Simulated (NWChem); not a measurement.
A series in which one site is exchanged, each optimised at PBE0/def2-SVP with NWChem, gas phase unless a solvent is named. All stand in one matching conformer (torsions within 35°), which need not be the lowest. For some, no frequency run checked for a minimum. def2 effective core potentials on In; no spin-orbit coupling.

A: C=[CH][Al]([CH3])[Cl] (C₃H₆AlCl; site = Al)
B: C=[CH][In]([CH3])[Cl] (C3H6ClIn; site = In)
C: C=CB(C)Cl (C3H6BCl; site = B)
D: [CH3][Ga]([CH]=C)[Cl] (C3H6ClGa; site = Ga)

**Question.** Rank them by orbital gap (eV), PBE0/def2-SVP, lowest first.

**Answer.** B (6.01), D (6.38), C (6.51), A (6.65)
